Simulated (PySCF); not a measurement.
Gas-phase reaction: ZrO2 + 4 ICl ⇌ ZrI4 + 2 O + 2 Cl2

Computed with PySCF and rigid-rotor harmonic-oscillator thermochemistry at 1 bar. † marks an energy on the PBE0/def2-TZVP geometry and frequencies; other levels use their own. MP2 and CCSD(T) freeze the core. Open shells (unrestricted): O (multiplicity 3); the rest are closed-shell singlets. Spin-orbit splitting is ignored; it lowers the true energy and changes the entropy of O. B3LYP is the form with VWN-RPA correlation. I, Zr: scalar-relativistic def2 core potential, no spin-orbit coupling. MP2 isn't extrapolated to the basis-set limit. CCSD(T) isn't extrapolated to the basis-set limit. Warning, large T1 diagnostic: ZrO2 (CCSD(T)/def2-SVP†).

| level | ΔH°(298 K), kJ |
|---|---|
| B3LYP/def2-TZVP† | 360 |
| BLYP/def2-TZVP† | 453 |
| CCSD(T)/def2-SVP† | 193 |
| M06-2X/def2-TZVP† | ? |
| MP2/def2-SVP† | 262 |
| MP2/def2-TZVPP† | 314 |
| PBE/def2-SVP | 431 |
| PBE0/def2-QZVP† | ? |
| r2SCAN/def2-TZVP† | ? |
| ωB97M-V/def2-TZVP† | ? |

Task: Complete the blanks.

Result: 
- M06-2X/def2-TZVP†, ΔH°(298 K), kJ: 277
- PBE0/def2-QZVP†, ΔH°(298 K), kJ: 326
- r2SCAN/def2-TZVP†, ΔH°(298 K), kJ: 326
- ωB97M-V/def2-TZVP†, ΔH°(298 K), kJ: 325
